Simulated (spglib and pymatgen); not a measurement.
## Dy2Si3Rh structure problem

This cell was written in a non-standard basis with a shifted origin.

```
CELL_PARAMETERS angstrom
      4.08312    -7.07216     7.92571
      8.16623     0.00000     0.00000
     -4.08312     7.07216     0.00000
ATOMIC_POSITIONS crystal
  Dy 0.03054 0.94200 0.67214
  Dy 0.53054 0.44589 0.66825
  Dy 0.03054 0.44589 0.16825
  Dy 0.03054 0.45367 0.67214
  Dy 0.53054 0.94978 0.67603
  Dy 0.03054 0.94200 0.16047
  Dy 0.53054 0.43811 0.16436
  Dy 0.53054 0.94978 0.16436
  Rh 0.29407 0.77922 0.09844
  Rh 0.26701 0.11256 0.73805
  Rh 0.79407 0.11256 0.26511
  Rh 0.76701 0.77922 0.57138
  Si 0.27976 0.27980 0.08529
  Si 0.78132 0.77806 0.08511
  Si 0.78132 0.27980 0.08511
  Si 0.27976 0.77806 0.58355
  Si 0.28132 0.11372 0.25294
  Si 0.27976 0.27980 0.58355
  Si 0.78132 0.27980 0.58685
  Si 0.77976 0.61197 0.75138
  Si 0.28132 0.61197 0.25294
  Si 0.77976 0.61197 0.24964
  Si 0.77976 0.11372 0.75138
  Si 0.28132 0.61197 0.75120
```

### Question
What is the symmetry of this crystal? Give space group, standard cell and sites.

### Answer
Hexagonal, point group 6/mmm, Pearson symbol hP24; the primitive cell holds 24 atoms. Sites, in one of the equivalent choices of origin:

Space group P6₃/mmc (No. 194); a = 8.166 Å, b = 8.166 Å, c = 7.926 Å, α = 90.00°, β = 90.00°, γ = 120.00°

```
atom  site  symmetry       x       y       z
----  ----  --------  ------  ------  ------
Dy      2b      -6m2  0.0000  0.0000  0.2500
Dy      6h       mm2  0.0078  0.5039  0.2500
Si     12k       .m.  0.3322  0.1661  0.0008
Rh      4f       3m.  0.6667  0.3333  0.0135
```

Structure: Materials Project mp-1213129, relaxed with DFT. By spglib and pymatgen, symprec 0.01 Å.
